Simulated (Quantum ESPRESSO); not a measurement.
Input and output of a self-consistent single point for BAs (R3m, 2 atoms in the cell) (Quantum ESPRESSO).

Method: PBE, SSSP 1.1.2 efficiency (PBE) pseudopotentials (plane waves; Quantum ESPRESSO).

The change in words: lattice scaled by 0.98; K_POINTS: automatic 9 9 9 0 0 0 → automatic 17 17 17 0 0 0. Reference geometry:
```
CELL_PARAMETERS angstrom
      0.00000     2.38283     2.38283
      2.38283     0.00000     2.38283
      2.38283     2.38283     0.00000
ATOMIC_POSITIONS crystal
  B  0.00606 0.00606 0.00606
  As 0.25000 0.25000 0.25000
```

Reference input (self-consistent single point, DFT, PBE, plane waves, SSSP 1.1.2 efficiency (PBE) pseudopotentials): ecutwfc = 40 Ry; ecutrho = 320 Ry; occupations = smearing; smearing = fermi-dirac; degauss = 0.00147 Ry; potentials = {B: b_pbe_v1.4.uspp.F.UPF, As: As.pbe-n-rrkjus_psl.0.2.UPF}; K_POINTS = automatic 9 9 9 0 0 0; conv_thr = 1e-10 Ry; mixing_beta = 0.4. This run's input differs from it in these lines:

```diff
@@ -27,10 +27,10 @@
 ATOMIC_POSITIONS angstrom
-B     0.0288656026    0.0288656026    0.0288656026
-As    1.1914150000    1.1914150000    1.1914150000
+B     0.0282882857    0.0282882857    0.0282882857
+As    1.1675865000    1.1675865000    1.1675865000
 K_POINTS automatic
-9 9 9  0 0 0
+17 17 17  0 0 0
 CELL_PARAMETERS angstrom
-   0.0000000000     2.3828300000     2.3828300000
-   2.3828300000     0.0000000000     2.3828300000
-   2.3828300000     2.3828300000     0.0000000000
+   0.0000000000     2.3351730000     2.3351730000
+   2.3351730000     0.0000000000     2.3351730000
+   2.3351730000     2.3351730000     0.0000000000
```

Output (repeated stretches shortened):

```
     Self-consistent Calculation

     iteration #  1     ecut=    40.00 Ry     beta= 0.40

---- Real-time Memory Report at c_bands before calling an iterative solver
            91 MiB given to the printing process from OS
            62 MiB allocation reported by mallinfo(arena+hblkhd)
------------------

     total energy              =     -24.56605056 Ry
     estimated scf accuracy    <       0.17568489 Ry

     iteration #  2     ecut=    40.00 Ry     beta= 0.40

---- Real-time Memory Report at c_bands before calling an iterative solver
           103 MiB given to the printing process from OS
   [... lines left out ...]

---- Real-time Memory Report at c_bands before calling an iterative solver
           105 MiB given to the printing process from OS
            75 MiB allocation reported by mallinfo(arena+hblkhd)
------------------

     total energy              =     -24.58502908 Ry
     estimated scf accuracy    <          1.9E-10 Ry

     iteration #  9     ecut=    40.00 Ry     beta= 0.40

---- Real-time Memory Report at c_bands before calling an iterative solver
           105 MiB given to the printing process from OS
            75 MiB allocation reported by mallinfo(arena+hblkhd)
------------------
     End of self-consistent calculation

     the Fermi energy is    10.3047 ev

!    total energy              =     -24.58502908 Ry
     estimated scf accuracy    <          6.0E-11 Ry
     smearing contrib. (-TS)   =      -0.00000000 Ry
     internal energy E=F+TS    =     -24.58502908 Ry

     convergence has been achieved in   9 iterations

     Forces acting on atoms (cartesian axes, Ry/au):

     atom    1 type  1   force =    -0.02323085   -0.02323085   -0.02323085
     atom    2 type  2   force =     0.02323085    0.02323085    0.02323085

     Total force =     0.056904     Total SCF correction =     0.000000

          total   stress  (Ry/bohr**3)                   (kbar)     P=      150.23
   0.00102125   0.00014075   0.00014075          150.23       20.70       20.70
   0.00014075   0.00102125   0.00014075           20.70      150.23       20.70
   0.00014075   0.00014075   0.00102125           20.70       20.70      150.23

   JOB DONE.
```

The run converged in 9 iterations. Against the reference run the free energy goes up by 47.4 meV/atom, the pressure goes from 4.72 to 15.02 GPa, the largest force goes from 0.933 to 1.035 eV/Å and the gap on the mesh goes from 0.981 to 0.872 eV.

The starting cell has typed, rounded lattice constants, without a prior relaxation at this level. Its lattice was rescaled by up to half a per cent. One atom was moved a little off its site on purpose. For this run, on top of that: lattice scaled by 0.98. With a pressure of about 15 GPa the cell is away from its equilibrium volume at this level. Forces in this geometry exceed 1 eV/Å.

Cost on one core of a shared machine: roughly 40 s.
